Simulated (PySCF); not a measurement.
Gas-phase reaction: SnCl₂ + H → SnHCl + Cl

Computed with PySCF and rigid-rotor harmonic-oscillator thermochemistry at 1 bar. † marks an energy on the PBE0/def2-TZVP geometry and frequencies. MP2 and CCSD(T) freeze the core. Open shells (unrestricted): H (multiplicity 2), Cl (multiplicity 2, electronic degeneracy 6); the rest are closed-shell singlets. Spin-orbit splitting is ignored; it lowers the true energy and changes the entropy of Cl. Sn: scalar-relativistic def2 core potential, no spin-orbit coupling. SnHCl: computed as isolated molecules; such fragments, hydroxides, amides, oligomers or adducts are transient or little studied in the gas. MP2 isn't extrapolated to the basis-set limit; its ΔH°(298 K) is 135.0 kJ in def2-SVP and 158.6 kJ in def2-TZVPP. CCSD(T) isn't extrapolated to the basis-set limit; its ΔH°(298 K) is 106.0 kJ in def2-SVP and 121.3 kJ in def2-TZVPP. The harmonic model lacks anharmonicity and excited electronic states, which grow with temperature; levels with a mode under 35 cm⁻¹ are left out. Soft modes under 120 cm⁻¹ make the harmonic entropy rough for SnCl₂.

```tsv
level	ΔE electronic, kJ	ΔH°(298 K), kJ	ΔS°(298 K), J/K	ΔG°(1200 K), kJ
BLYP/def2-TZVP†	120	128	22	109
CCSD(T)/def2-SVP†	97	106	22	86
HF/def2-TZVP†	92	101	22	81
MP2/def2-TZVPP†	150	159	22	139
PBE0/def2-SVP†	132	141	22	121
LDA/def2-TZVP†	165	173	22	153
ωB97M-V/def2-TZVP†	130	138	22	118
```
ΔH° is lowest at HF/def2-TZVP† and highest at LDA/def2-TZVP†. No reference value is set beside these.
